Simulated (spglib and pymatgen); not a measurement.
```cif
data_Ni4O16S4
_chemical_formula_sum 'Ni4 S4 O16'
_space_group_name_H-M_alt 'Cmcm'
_space_group_IT_number 63
_space_group_name_Hall '-C 2c 2'
_cell_length_a 5.15139
_cell_length_b 7.85141
_cell_length_c 6.26526
_cell_angle_alpha 90.000
_cell_angle_beta 90.000
_cell_angle_gamma 90.000
loop_
_space_group_symop_operation_xyz
  'x, y, z'
  '-x, -y, -z'
  '-x, -y, z+1/2'
  'x, y, -z+1/2'
  'x, -y, -z'
  '-x, y, z'
  '-x, y, -z+1/2'
  'x, -y, z+1/2'
  'x+1/2, y+1/2, z'
  '-x+1/2, -y+1/2, -z'
  '-x+1/2, -y+1/2, z+1/2'
  'x+1/2, y+1/2, -z+1/2'
  'x+1/2, -y+1/2, -z'
  '-x+1/2, y+1/2, z'
  '-x+1/2, y+1/2, -z+1/2'
  'x+1/2, -y+1/2, z+1/2'
loop_
_atom_site_label
_atom_site_type_symbol
_atom_site_symmetry_multiplicity
_atom_site_Wyckoff_symbol
_atom_site_fract_x
_atom_site_fract_y
_atom_site_fract_z
_atom_site_occupancy
Ni1 Ni 4 a 0.00000 0.00000 0.00000 1
S1 S 4 c 0.00000 0.64903 0.25000 1
O1 O 8 g 0.26453 0.03561 0.25000 1
O2 O 8 f 0.00000 0.74883 0.05541 1
```

List the strongest reflections for Cu Kα radiation (λ = 1.54184 Å).

Simulated powder pattern, Cu Kα, λ = 1.54184 Å (kinematic, ideal powder, no thermal factors, no anomalous dispersion; the 30 strongest lines at most, above 1 %, up to 2θ = 90°):

```json
[
 {"2θ (°)": "20.62", "d (Å)": "4.307", "I/Imax (%)": "44", "hkl": "(110)"},
 {"2θ (°)": "22.65", "d (Å)": "3.926", "I/Imax (%)": "28", "hkl": "(020)"},
 {"2θ (°)": "25.09", "d (Å)": "3.549", "I/Imax (%)": "54", "hkl": "(111)"},
 {"2θ (°)": "26.80", "d (Å)": "3.327", "I/Imax (%)": "32", "hkl": "(021)"},
 {"2θ (°)": "28.49", "d (Å)": "3.133", "I/Imax (%)": "3.2", "hkl": "(002)"},
 {"2θ (°)": "34.83", "d (Å)": "2.576", "I/Imax (%)": "33", "hkl": "(200)"},
 {"2θ (°)": "35.43", "d (Å)": "2.533", "I/Imax (%)": "100", "hkl": "(112)"},
 {"2θ (°)": "38.59", "d (Å)": "2.333", "I/Imax (%)": "46", "hkl": "(130)"},
 {"2θ (°)": "45.60", "d (Å)": "1.990", "I/Imax (%)": "24", "hkl": "(202)"},
 {"2θ (°)": "46.25", "d (Å)": "1.963", "I/Imax (%)": "12", "hkl": "(040)"},
 {"2θ (°)": "48.66", "d (Å)": "1.871", "I/Imax (%)": "7.4", "hkl": "(132)"},
 {"2θ (°)": "49.43", "d (Å)": "1.844", "I/Imax (%)": "4.4", "hkl": "(023)"},
 {"2θ (°)": "51.50", "d (Å)": "1.775", "I/Imax (%)": "26", "hkl": "(222)"},
 {"2θ (°)": "54.72", "d (Å)": "1.677", "I/Imax (%)": "5.1", "hkl": "(310)"},
 {"2θ (°)": "55.22", "d (Å)": "1.663", "I/Imax (%)": "15", "hkl": "(042)"},
 {"2θ (°)": "56.82", "d (Å)": "1.620", "I/Imax (%)": "3.5", "hkl": "(311)"},
 {"2θ (°)": "58.97", "d (Å)": "1.566", "I/Imax (%)": "12", "hkl": "(004)"},
 {"2θ (°)": "59.18", "d (Å)": "1.561", "I/Imax (%)": "3.4", "hkl": "(240)"},
 {"2θ (°)": "59.39", "d (Å)": "1.556", "I/Imax (%)": "3.4", "hkl": "(133)"},
 {"2θ (°)": "61.18", "d (Å)": "1.515", "I/Imax (%)": "3.8", "hkl": "(241)"},
 {"2θ (°)": "61.76", "d (Å)": "1.502", "I/Imax (%)": "4.8", "hkl": "(150)"},
 {"2θ (°)": "62.84", "d (Å)": "1.479", "I/Imax (%)": "13", "hkl": "(312)"},
 {"2θ (°)": "63.16", "d (Å)": "1.472", "I/Imax (%)": "4.2", "hkl": "(114)"},
 {"2θ (°)": "64.00", "d (Å)": "1.455", "I/Imax (%)": "5.9", "hkl": "(024)"},
 {"2θ (°)": "64.95", "d (Å)": "1.436", "I/Imax (%)": "10", "hkl": "(330)"},
 {"2θ (°)": "66.97", "d (Å)": "1.397", "I/Imax (%)": "30", "hkl": "(242)"},
 {"2θ (°)": "69.39", "d (Å)": "1.354", "I/Imax (%)": "6.7", "hkl": "(152)"},
 {"2θ (°)": "70.35", "d (Å)": "1.338", "I/Imax (%)": "4.5", "hkl": "(204)"},
 {"2θ (°)": "72.71", "d (Å)": "1.300", "I/Imax (%)": "12", "hkl": "(134)"},
 {"2θ (°)": "73.54", "d (Å)": "1.288", "I/Imax (%)": "7.2", "hkl": "(400)"}
]
```

The structure is the DFT-relaxed one (GGA, GGA+U or r2SCAN) of Materials Project entry mp-18749. (spglib and pymatgen; tolerance 0.01 Å.)
